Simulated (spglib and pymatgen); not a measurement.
## HoCo4B: a form to analyse

HoCo4B: hexagonal, a = 4.9906 Å, b = 4.9906 Å, c = 6.8541 Å, α = 90.00°, β = 90.00°, γ = 120.00°.

Task: Give the spacings of the planes (113) and (3 -1 0) and the angle between them.

Result: d(113) = 1.685 Å, d(3 -1 0) = 1.634 Å, angle between normals 63.8°; both lie in the zone [3 9 -4].

Task: Give the spacings of the planes (331) and (323) and the angle between them.

Result: d(331) = 0.826 Å, d(323) = 0.910 Å, angle between normals 17.7°; both lie in the zone [7 -6 -3].

Task: Give the spacings of the planes (123) and (323) and the angle between them.

Result: d(123) = 1.329 Å, d(323) = 0.910 Å, angle between normals 19.4°; both lie in the zone [0 3 -2].

Structure: Materials Project mp-1103652, relaxed with DFT. By spglib and pymatgen, symprec 0.01 Å.
